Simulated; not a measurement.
## 7Li NMR of paramagnetic LiSi2NiO6

Wanted: contact shifts and dipolar anisotropies of 7Li, 29Si and 17O in paramagnetic LiSi2NiO6 at 320 K.

Program: an electronic-structure code. Level of theory: DFT, PBEsol+U, plane-wave PAW, default files (PAW set soft_2), collinear spin, scalar-relativistic. Results are calculated unless marked as measured.

## 1. Set-up

The structure is orthorhombic, space group C222 (No. 21). Conventional cell: a = 5.343 Å, b = 9.306 Å, c = 5.547 Å, α = 90.00°, β = 90.00°, γ = 90.00°. Nearest to Ni lie 4 O at 1.85 Å. Nearest to Si lie 4 O at 1.63 Å. Si has 4 O at 1.63 Å nearest. Nearest to O lie 1 Si at 1.63 Å and 1 Ni at 1.85 Å and 1 Li at 1.95 Å. O has 2 Si at 1.63 Å nearest. Farther neighbours and most contacts between anions are not listed.

The cell is a computed entry of the Materials Project; it need not be the form that is stable at ambient conditions. The run's cell holds 20 atoms, a multiple of the primitive cell, so that one ion can be reversed against another. The atoms were relaxed beforehand at this level of theory at fixed cell, with all moments parallel.

## 2. All moments parallel

With all Ni moments parallel, the spin density at each nucleus is that of the fully magnetised paramagnet. A Hubbard U holds the open shell closer to the ion than the plain functional does, which changes how much spin reaches the ligands.

File input.yaml:

```yaml
crystal:
  lattice:
    - [-10.686554, 0.0, 0.0]
    - [2.6716385, -4.652805, 0.0]
    - [0.0, 0.0, 5.5467405]
  atoms:
    - { symbol: Ni, position: [0.0, 0.0, 0.5000001173], spin: 1.0 }
    - { symbol: Ni, position: [0.5, 0.0, 0.5000001173], spin: 1.0 }
    - { symbol: Si, position: [0.0, 0.5, 0.8337928677] }
    - { symbol: Si, position: [0.5, 0.5, 0.8337928677] }
    - { symbol: Si, position: [0.25, 0.5, 0.1662070881] }
    - { symbol: Si, position: [0.75, 0.5, 0.1662070881] }
    - { symbol: O, position: [0.1709359093, 0.2113530069, 0.3331758434] }
    - { symbol: O, position: [0.6709359093, 0.2113530069, 0.3331758434] }
    - { symbol: O, position: [0.4347405883, 0.2113530655, 0.6668242119] }
    - { symbol: O, position: [0.9347405883, 0.2113530655, 0.6668242119] }
    - { symbol: O, position: [0.0652594117, 0.7886469345, 0.6668242119] }
    - { symbol: O, position: [0.5652594117, 0.7886469345, 0.6668242119] }
    - { symbol: O, position: [0.3290640907, 0.7886469931, 0.3331758434] }
    - { symbol: O, position: [0.8290640907, 0.7886469931, 0.3331758434] }
    - { symbol: O, position: [0.1313515703, 0.5254063204, -2.0e-08] }
    - { symbol: O, position: [0.6313515703, 0.5254063204, -2.0e-08] }
    - { symbol: O, position: [0.3686484297, 0.4745936796, -2.0e-08] }
    - { symbol: O, position: [0.8686484297, 0.4745936796, -2.0e-08] }
    - { symbol: Li, position: [0.25, 0.0, 0.4999998564] }
    - { symbol: Li, position: [0.75, 0.0, 0.4999998564] }
magnetization:
  spin_polarized: true
kpoints:
  mp_grid: { grid: [3, 5, 4] }
scf:
  lower_state_search: "off"
  occupations: { method: fermi_dirac, width: 0.02 }
hamiltonian:
  xc: pbesol
  hubbard: [{ species: Ni, l: d, u_eff: 5 }]
output:
  efg:
    contact_densities: true
    quadrupole_moments_barn: { Ni: 0.162, O: -0.02558, Li: -0.0401 }
  forces: false
  write_density: true
  write_potential: true
  elf: true
  volumetric_format: npy
```

Started as:

```bash
$ dft run input.yaml --threads 8 --pin off --max-ram 16384MiB --backend cpu --events-out ev --progress --plain --runs-dir out
```

Numbers of over 12 decimals in the logs are rounded to 6 here.

Output:

```text
[a pick of lines, long numbers rounded; other set-up, energy and force rows are left out]
Functional definition: PBEsol
Crystal: 20 atoms, lattice volume = 275.798 Å³
Basis set: ecut = 420 eV, 5359 PW (Γ)
Symmetry: 4 space group operations
Magnetic group: BNS 21.38 (UNI 136), of the structure as read, at distance tolerance 6.5e-5 Å
k-points: 24 of 60 (time reversal used)
Functional: x = pbesol(κ = 0.804, μ = 0.123457), c = pbesol(β = 0.046)
SCF iter   1: F=—  HF=-21277.002529 eV  |F-HF|=—  |Δ(HF+E_count)|=         —  Δρ=1.78e-1 (↑1.06e-1 ↓1.78e-1)  dr2=2.44e2  dr2_m=3.77e0  M=0.183 μB ∫|m|=0.220 μB  β_m=0.30  ethr=3.10e-3  ⟨swp⟩=6.1  Hψ=17484  notcnv=0  defer=104
preconditioner: auto → Kerker (q_TF=auto, 2.407 Å⁻¹)  [metal: Δε(μ)=0.002 eV  Ē_g=16.029 eV  σ=0.020 eV  W_gap=0.02  n_scr=62 (ndim 8)  ℏωp=23.5 eV  f_vac=0.076  D(μ)=25.38/eV (n_scr^D=308)]
SCF iter   2: F=—  HF=-21243.236758 eV  |F-HF|=—  |Δ(HF+E_count)|=    3.38e1  Δρ=4.63e-2 (↑4.42e-2 ↓4.63e-2)  dr2=2.27e1  dr2_m=5.70e-1  M=3.161 μB ∫|m|=3.165 μB  β_m=1.00  ethr=3.10e-3  ⟨swp⟩=4.3  Hψ=11289  notcnv=0  defer=614
SCF iter   3: F=—  HF=-21238.897852 eV  |F-HF|=—  |Δ(HF+E_count)|=    4.34e0  Δρ=3.46e-2 (↑3.12e-2 ↓3.46e-2)  dr2=8.62e0  dr2_m=1.23e0  M=4.852 μB ∫|m|=4.873 μB  β_m=1.00  ethr=3.10e-3  ⟨swp⟩=2.4  Hψ=7558  notcnv=0  defer=638
SCF iter   4: F=—  HF=-21237.329727 eV  |F-HF|=—  |Δ(HF+E_count)|=    1.57e0  Δρ=2.55e-2 (↑1.94e-2 ↓2.55e-2)  dr2=2.74e0  dr2_m=8.08e-1  M=5.992 μB ∫|m|=6.028 μB  β_m=1.00  ethr=3.10e-3  ⟨swp⟩=2.8  Hψ=7831  notcnv=0  defer=671
SCF iter   5: F=—  HF=-21238.043270 eV  |F-HF|=—  |Δ(HF+E_count)|=   7.14e-1  Δρ=2.92e-2 (↑6.64e-3 ↓2.92e-2)  dr2=2.17e0  dr2_m=5.86e-1  M=6.000 μB ∫|m|=6.071 μB  β_m=1.00  ethr=2.11e-3  ⟨swp⟩=2.5  Hψ=6051  notcnv=0  defer=697
SCF iter   6: F=—  HF=-21238.593041 eV  |F-HF|=—  |Δ(HF+E_count)|=   5.50e-1  Δρ=8.47e-3 (↑7.70e-3 ↓8.47e-3)  dr2=7.40e-1  dr2_m=1.86e-3  M=6.000 μB ∫|m|=6.062 μB  β_m=1.00  ethr=1.67e-3  ⟨swp⟩=2.6  Hψ=6490  notcnv=0  defer=733
SCF iter   7: F=—  HF=-21239.233893 eV  |F-HF|=—  |Δ(HF+E_count)|=   6.41e-1  Δρ=3.89e-3 (↑2.88e-3 ↓3.89e-3)  dr2=1.29e-1  dr2_m=3.72e-3  M=6.000 μB ∫|m|=6.064 μB  β_m=0.30  ethr=5.69e-4  ⟨swp⟩=2.4  Hψ=6261  notcnv=0  defer=738
SCF iter   8: F=—  HF=-21239.665993 eV  |F-HF|=—  |Δ(HF+E_count)|=   4.32e-1  Δρ=6.61e-3 (↑2.14e-3 ↓6.61e-3)  dr2=2.63e-1  dr2_m=2.72e-2  M=6.000 μB ∫|m|=6.072 μB  β_m=0.65  ethr=9.94e-5  ⟨swp⟩=2.1  Hψ=7703  notcnv=0  defer=739
SCF iter   9: F=—  HF=-21240.068920 eV  |F-HF|=—  |Δ(HF+E_count)|=   4.03e-1  Δρ=4.20e-3 (↑3.31e-3 ↓4.20e-3)  dr2=1.11e-1  dr2_m=2.48e-2  M=6.000 μB ∫|m|=6.078 μB  β_m=0.82  ethr=9.94e-5  ⟨swp⟩=2.5  Hψ=6852  notcnv=0  defer=739
SCF iter  10: F=—  HF=-21240.176749 eV  |F-HF|=—  |Δ(HF+E_count)|=   1.08e-1  Δρ=6.75e-3 (↑1.62e-3 ↓6.75e-3)  dr2=1.84e-1  dr2_m=1.79e-2  M=6.000 μB ∫|m|=6.084 μB  β_m=0.79  ethr=8.53e-5  ⟨swp⟩=3.0  Hψ=8245  notcnv=0  defer=734
[...]
SCF iter  13: F=—  HF=-21240.161126 eV  |F-HF|=—  |Δ(HF+E_count)|=   5.26e-4  Δρ=2.10e-4 (↑1.75e-4 ↓2.10e-4)  dr2=1.05e-3  dr2_m=2.01e-5  M=6.000 μB ∫|m|=6.081 μB  β_m=0.94  ethr=9.88e-6  ⟨swp⟩=2.1  Hψ=5693  notcnv=0  defer=735
SCF iter  14: F=—  HF=-21240.161397 eV  |F-HF|=—  |Δ(HF+E_count)|=   2.72e-4  Δρ=2.84e-4 (↑8.17e-5 ↓2.84e-4)  dr2=4.36e-4  dr2_m=4.41e-5  M=6.000 μB ∫|m|=6.081 μB  β_m=0.97  ethr=8.10e-7  ⟨swp⟩=2.4  Hψ=5666  notcnv=0  defer=735
SCF iter  15: F=—  HF=-21240.161458 eV  |F-HF|=—  |Δ(HF+E_count)|=   6.10e-5  Δρ=1.68e-4 (↑9.03e-5 ↓1.68e-4)  dr2=1.36e-4  dr2_m=1.58e-5  M=6.000 μB ∫|m|=6.081 μB  β_m=0.85  ethr=3.36e-7  ⟨swp⟩=2.0  Hψ=5345  notcnv=0  defer=735
SCF iter  16: F=—  HF=-21240.161454 eV  |F-HF|=—  |Δ(HF+E_count)|=   4.45e-6  Δρ=1.25e-4 (↑2.19e-5 ↓1.25e-4)  dr2=5.61e-5  dr2_m=8.41e-6  M=6.000 μB ∫|m|=6.081 μB  β_m=0.93  ethr=1.05e-7  ⟨swp⟩=2.1  Hψ=5059  notcnv=0  defer=735
SCF iter  17: F=—  HF=-21240.161576 eV  |F-HF|=—  |Δ(HF+E_count)|=   1.22e-4  Δρ=2.05e-5 (↑1.48e-5 ↓2.05e-5)  dr2=2.87e-6  dr2_m=3.94e-7  M=6.000 μB ∫|m|=6.081 μB  β_m=0.91  ethr=4.32e-8  ⟨swp⟩=2.0  Hψ=5043  notcnv=0  defer=735
SCF iter  18: F=—  HF=-21240.161577 eV  |F-HF|=—  |Δ(HF+E_count)|=   1.33e-6  Δρ=2.76e-5 (↑8.08e-6 ↓2.76e-5)  dr2=3.17e-6  dr2_m=3.33e-7  M=6.000 μB ∫|m|=6.081 μB  β_m=0.91  ethr=2.21e-9  ⟨swp⟩=2.0  Hψ=5742  notcnv=0  defer=735
SCF iter  19: F=—  HF=-21240.161578 eV  |F-HF|=—  |Δ(HF+E_count)|=   1.36e-7  Δρ=1.56e-5 (↑5.42e-6 ↓1.56e-5)  dr2=1.19e-6  dr2_m=9.09e-8  M=6.000 μB ∫|m|=6.081 μB  β_m=0.94  ethr=2.21e-9  ⟨swp⟩=2.1  Hψ=4913  notcnv=0  defer=735
SCF iter  20: F=—  HF=-21240.161578 eV  |F-HF|=—  |Δ(HF+E_count)|=   1.27e-7  Δρ=1.45e-5 (↑3.32e-6 ↓1.45e-5)  dr2=6.48e-7  dr2_m=9.28e-8  M=6.000 μB ∫|m|=6.081 μB  β_m=0.96  ethr=9.17e-10  ⟨swp⟩=2.0  Hψ=5329  notcnv=0  defer=735
SCF iter  21: F=—  HF=-21240.161578 eV  |F-HF|=—  |Δ(HF+E_count)|=   1.52e-8  Δρ=7.29e-6 (↑2.69e-6 ↓7.29e-6)  dr2=2.07e-7  dr2_m=2.27e-8  M=6.000 μB ∫|m|=6.081 μB  β_m=0.98  ethr=4.99e-10  ⟨swp⟩=2.4  Hψ=5984  notcnv=0  defer=735
SCF iter  22: F=-21240.161578 eV  HF=-21240.161578 eV  |F-HF|=2.44e-8  |Δ(HF+E_count)|=   2.93e-9  Δρ=2.80e-6 (↑2.03e-6 ↓2.80e-6)  dr2=4.90e-8  dr2_m=1.35e-9  M=6.000 μB ∫|m|=6.081 μB  ethr=7.69e-11  ⟨swp⟩=14.2  Hψ=19878  notcnv=0
[...]
atom   2  Ni V_zz =    +3.733182   η = 0.3869   by run symmetry: allowed   C_q = +14.6234 MHz
            electrostatic potential = -3559.358780 V   contact ρ = 130126.032421 e/Å³   contact ρ_s (e/Å³): all electrons -2.887287, valence +3.097667
  atom   3  Si V_zz =    -1.296227   η = 0.7249   by run symmetry: allowed
            electrostatic potential = -1354.148708 V   contact ρ = 12752.319499 e/Å³   contact ρ_s (e/Å³): all electrons +0.201500, valence +0.204963
  atom   4  Si V_zz =    -1.296227   η = 0.7249   by run symmetry: allowed
            electrostatic potential = -1354.148708 V   contact ρ = 12752.319499 e/Å³   contact ρ_s (e/Å³): all electrons +0.201500, valence +0.204963
  atom   5  Si V_zz =    -1.296218   η = 0.7249   by run symmetry: allowed
            electrostatic potential = -1354.148698 V   contact ρ = 12752.319500 e/Å³   contact ρ_s (e/Å³): all electrons +0.201508, valence +0.204970
  atom   6  Si V_zz =    -1.296218   η = 0.7249   by run symmetry: allowed
            electrostatic potential = -1354.148698 V   contact ρ = 12752.319500 e/Å³   contact ρ_s (e/Å³): all electrons +0.201508, valence +0.204970
  atom   7  O  V_zz =    +7.612284   η = 0.4576   by run symmetry: allowed   C_q = -4.7084 MHz
            electrostatic potential = -618.018188 V   contact ρ = 2141.823039 e/Å³   contact ρ_s (e/Å³): all electrons +0.649846, valence +0.972850
  atom   8  O  V_zz =    +7.612284   η = 0.4576   by run symmetry: allowed   C_q = -4.7084 MHz
            electrostatic potential = -618.018188 V   contact ρ = 2141.823039 e/Å³   contact ρ_s (e/Å³): all electrons +0.649846, valence +0.972850
  atom   9  O  V_zz =    +7.612378   η = 0.4576   by run symmetry: allowed   C_q = -4.7084 MHz
            electrostatic potential = -618.018053 V   contact ρ = 2141.823025 e/Å³   contact ρ_s (e/Å³): all electrons +0.649847, valence +0.972853
  atom  10  O  V_zz =    +7.612378   η = 0.4576   by run symmetry: allowed   C_q = -4.7084 MHz
            electrostatic potential = -618.018053 V   contact ρ = 2141.823025 e/Å³   contact ρ_s (e/Å³): all electrons +0.649847, valence +0.972853
  atom  11  O  V_zz =    +7.612378   η = 0.4576   by run symmetry: allowed   C_q = -4.7084 MHz
            electrostatic potential = -618.018053 V   contact ρ = 2141.823025 e/Å³   contact ρ_s (e/Å³): all electrons +0.649847, valence +0.972853
  atom  12  O  V_zz =    +7.612378   η = 0.4576   by run symmetry: allowed   C_q = -4.7084 MHz
            electrostatic potential = -618.018053 V   contact ρ = 2141.823025 e/Å³   contact ρ_s (e/Å³): all electrons +0.649847, valence +0.972853
  atom  13  O  V_zz =    +7.612284   η = 0.4576   by run symmetry: allowed   C_q = -4.7084 MHz
            electrostatic potential = -618.018188 V   contact ρ = 2141.823039 e/Å³   contact ρ_s (e/Å³): all electrons +0.649846, valence +0.972850
  atom  14  O  V_zz =    +7.612284   η = 0.4576   by run symmetry: allowed   C_q = -4.7084 MHz
            electrostatic potential = -618.018188 V   contact ρ = 2141.823039 e/Å³   contact ρ_s (e/Å³): all electrons +0.649846, valence +0.972850
  atom  15  O  V_zz =   +10.182805   η = 0.0566   by run symmetry: allowed   C_q = -6.2983 MHz
            electrostatic potential = -617.793920 V   contact ρ = 2139.449830 e/Å³   contact ρ_s (e/Å³): all electrons +0.105506, valence +0.146223
  atom  16  O  V_zz =   +10.182805   η = 0.0566   by run symmetry: allowed   C_q = -6.2983 MHz
            electrostatic potential = -617.793920 V   contact ρ = 2139.449830 e/Å³   contact ρ_s (e/Å³): all electrons +0.105506, valence +0.146223
  atom  17  O  V_zz =   +10.182805   η = 0.0566   by run symmetry: allowed   C_q = -6.2983 MHz
            electrostatic potential = -617.793920 V   contact ρ = 2139.449830 e/Å³   contact ρ_s (e/Å³): all electrons +0.105506, valence +0.146223
  atom  18  O  V_zz =   +10.182805   η = 0.0566   by run symmetry: allowed   C_q = -6.2983 MHz
            electrostatic potential = -617.793920 V   contact ρ = 2139.449830 e/Å³   contact ρ_s (e/Å³): all electrons +0.105506, valence +0.146223
  atom  19  Li V_zz =    -0.043235   η = 0.4923   by run symmetry: allowed   C_q = +0.0419 MHz
            electrostatic potential = -166.934891 V   contact ρ = 93.041028 e/Å³   contact ρ_s (e/Å³): all electrons +0.025450, valence +0.024963
  atom  20  Li V_zz =    -0.043235   η = 0.4923   by run symmetry: allowed   C_q = +0.0419 MHz
            electrostatic potential = -166.934891 V   contact ρ = 93.041028 e/Å³   contact ρ_s (e/Å³): all electrons +0.025450, valence +0.024963
--- Band table (eV; the first three rows and the last of 48) ---
  k-point 0 ↑: bands = ["-102.9274", "-102.9274", "-63.4421", "-63.4421", "-63.4201", "-63.4201", "-63.3157", "-63.3157", "-39.3068", "-39.3063", "-16.7597", "-16.2494", "-16.2256", "-15.3562", "-15.2818", "-15.0480", "-15.0228", "-14.9303", "-14.7676", "-14.7587", "-14.7231", "-14.6860", "-6.5296", "-5.5691", "-5.5220", "-4.7002", "-4.6115", "-4.5667", "-4.4136", "-4.3804", "-4.3604", "-4.2830", "-3.9295", "-3.4113" [...]
  k-point 1 ↑: bands = ["-102.9274", "-102.9274", "-63.4421", "-63.4421", "-63.4201", "-63.4201", "-63.3157", "-63.3157", "-39.3069", "-39.3063", "-16.7290", "-16.2426", "-16.2202", "-15.5154", "-15.2815", "-15.0536", "-14.9409", "-14.8879", "-14.7713", "-14.7615", "-14.7198", "-14.6818", "-6.5848", "-5.5954", "-5.5020", "-4.8081", "-4.7043", "-4.5252", "-4.4974", "-4.3565", "-4.1371", "-4.1046", "-3.8910", "-3.5047" [...]
  k-point 2 ↑: bands = ["-102.9274", "-102.9274", "-63.4421", "-63.4421", "-63.4201", "-63.4201", "-63.3157", "-63.3157", "-39.3069", "-39.3063", "-16.6949", "-16.2356", "-16.2147", "-15.6312", "-15.2811", "-15.0594", "-14.9513", "-14.7998", "-14.7748", "-14.7640", "-14.7168", "-14.6778", "-6.6385", "-5.6189", "-5.4809", "-4.9024", "-4.7062", "-4.6020", "-4.4319", "-4.2901", "-4.0625", "-3.9591", "-3.8408", "-3.6065" [...]
  k-point 23 ↓: bands = ["-100.4064", "-100.4064", "-60.9700", "-60.9700", "-60.9376", "-60.9376", "-60.8981", "-60.8981", "-39.3052", "-39.3050", "-16.5368", "-16.3655", "-15.7833", "-15.5229", "-15.0726", "-14.8108", "-14.6641", "-14.5113", "-14.4745", "-14.3772", "-14.3002", "-14.2924", "-6.3279", "-5.6900", "-4.5846", "-3.9123", "-3.4872", "-3.4296", "-2.6707", "-2.5086", "-2.3581", "-2.2321", "-2.1602", "-2.0881 [...]
Occupation matrices written to <dir>
[key lines of the parts left out:]
SCF converged after 22 iterations
Magnetization: 6.0000 μB (68.0000 up, 62.0000 down)
Free energy (F): -21240.161578 eV
Fermi energy:    2.932394 eV
```

It took 59 s on 8 threads of Arm Neoverse N1, shared host; peak memory 1.9 GiB; 7.4 min of CPU time.

The cell holds 6.00 μB on 2 Ni, so S = 1.50. The contact field is B = (2μ₀/3) μB ρ_s, 7.769 T for 1 e/Å³, and A_iso = γB/(2πS) sums over all ions. The valence part leaves out the polarisation of the shells that the files keep in the core (H has none; for Li and Na most or all inner electrons count as valence):

| site | atom | atoms in cell | links to Ni | field (T) | valence part (T) | A_iso (MHz) |
| --- | --- | --- | --- | --- | --- | --- |
| Li | 19 | 2 | 2 Ni through links of 89° (4) | 0.198 | 0.194 | 2.18 |
| Si | 3 | 4 | 2 Ni through links of 139° (2) | 1.57 | 1.59 | -8.84 |
| O(1) | 7 | 8 | bonded to 1 Ni at 1.85 Å | 5.05 | 7.56 | -19.4 |
| O(2) | 15 | 4 | no Ni within 3.2 Å | 0.820 | 1.14 | -3.16 |

Spin density in the ac plane at fractional y = 0.500, with atoms of Si and O within 0.2 Å of it.

Ten even steps from '_' (-0.03 × 1e-2 e/Å³) to '@' (2.83 × 1e-2 e/Å³), each cell a mean:
```
____..####..________--@@==________..####..________--@@==____
______::::__________..::..__________::::__________..::..____
____________________________________________________________
__..______________________....__..______________________....
....______________________........______________________....
____________________________________________________________
____________________________________________________________
____________________________________________________________
____________________________________________________________
____________......________________________......____________
____________........______________________........__________
____________________________________________________________
________..____________..______________..____________..______
____..==++..________--**::________..==++..________--**::____
____..##%%..________--@@--________..##%%..________--@@--____
```
Columns run along a (10.7 Å), rows up along c (5.5 Å). Atoms in or near the plane, at fractional coordinates: Si at (0.00, 0.83), Si at (0.50, 0.83), Si at (0.25, 0.17), Si at (0.75, 0.17), O at (0.13, 0.00), O at (0.63, 0.00), O at (0.37, 0.00), O at (0.87, 0.00).

(Part 1 of 2 ends here.)

[Logs are printed without paths, hosts, clocks, repeated set-up lines and the standing remarks that a program may print on its own settings, such as how far it seeks lower states.]

[Hosts, paths, dates, database ids (printed as entryN), source tags and the programs' standing remarks are cut or masked in the printed files.]
